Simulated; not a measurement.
Reaction (SMILES): C=[C]C[SiH3] -> C=[C-]C[SiH3] (an electron is taken up)

Wanted: adiabatic electron affinity (0 K, with zero-point energies), in eV. Positive where the reaction releases energy. Terms: 6-31G* and kin with 6d, 5d where marked; 6-311+G** with 5d, 6d on Na to Ar; no dispersion term unless named; UHF or UKS for open shells; LANL2DZ with its own core potentials from Na on; no spin-orbit coupling; non-relativistic. Ab initio and DFT rows: single points at B3LYP-D3(BJ) geometries, with unscaled harmonic terms from B3LYP/6-31G* at its own minima. Sets without +, aug- or the D of def2-TZVPD hold no diffuse functions, which anions need.

```csv
level,program,"adiabatic electron affinity (0 K, with zero-point energies) (eV)"
B3LYP/STO-3G,unnamed code,-3.59
B3LYP/3-21G,unnamed code,0.02
B3LYP/LANL2DZ,unnamed code,0.23
B3LYP/6-31G,unnamed code,0.09
B3LYP/6-31G*,unnamed code,0.23
B3LYP/6-31+G*,unnamed code,0.91
B3LYP/6-31G**,unnamed code,0.23
B3LYP/def2-SVP,unnamed code,0.49
B3LYP/cc-pVDZ,unnamed code,0.49
B3LYP/6-311+G**,unnamed code,0.93
B3LYP/def2-TZVPD,unnamed code,0.91
```

No value to compare with is used here. The 10 habitual levels span -3.59 (B3LYP/STO-3G) to 0.93 eV (B3LYP/6-311+G**); B3LYP/def2-TZVPD gives 0.91.

The sets are all those run for this method; left out are runs that failed, that the program found above a lower state of the same kind, or whose <S^2> lies over 0.5 above the pure value.
